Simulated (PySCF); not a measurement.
Gas-phase reaction: 3 SiI4 + 4 SiCl → 6 SiI2 + SiCl4

Computed with PySCF and rigid-rotor harmonic-oscillator thermochemistry at 1 bar. † marks an energy on the PBE0/def2-TZVP geometry and frequencies; other levels use their own. MP2 freezes the core. Open shells (unrestricted): SiCl (multiplicity 2, electronic degeneracy 4); the rest are closed-shell singlets. Spin-orbit splitting is ignored; it lowers the true energy and changes the entropy of SiCl. I: scalar-relativistic def2 core potential, no spin-orbit coupling. MP2 isn't extrapolated to the basis-set limit; its ΔH°(298 K) is -310.1 kJ in def2-SVP and -284.0 kJ in def2-TZVPP. The harmonic model lacks anharmonicity and excited electronic states, which grow with temperature; levels with a mode under 35 cm⁻¹ are left out. Soft modes under 120 cm⁻¹ make the harmonic entropy rough for SiI4, SiI2.

| level | ΔE electronic, kJ | ΔH°(298 K), kJ | ΔS°(298 K), J/K | ΔG°(1000 K), kJ |
|---|---|---|---|---|
| BLYP/def2-TZVP† | -445 | -449 | 63 | -503 |
| HF/def2-TZVP† | -180 | -185 | 63 | -239 |
| MP2/def2-SVP† | -306 | -310 | 63 | -364 |
| MP2/def2-TZVPP† | -280 | -284 | 63 | -338 |
| PBE/def2-SVP | -425 | -429 | 64 | -484 |
| PBE/def2-TZVP† | -400 | -404 | 63 | -458 |
| PBE0/def2-SVP† | -358 | -363 | 63 | -417 |
| r2SCAN/def2-TZVP† | -343 | -347 | 63 | -401 |
| LDA/def2-TZVP† | -423 | -427 | 63 | -481 |
| ωB97M-V/def2-TZVP† | -350 | -355 | 63 | -409 |
| ωB97X-V/def2-TZVP† | -275 | -279 | 63 | -333 |
ΔH° is lowest at BLYP/def2-TZVP† and highest at HF/def2-TZVP†. No reference value is set beside these.
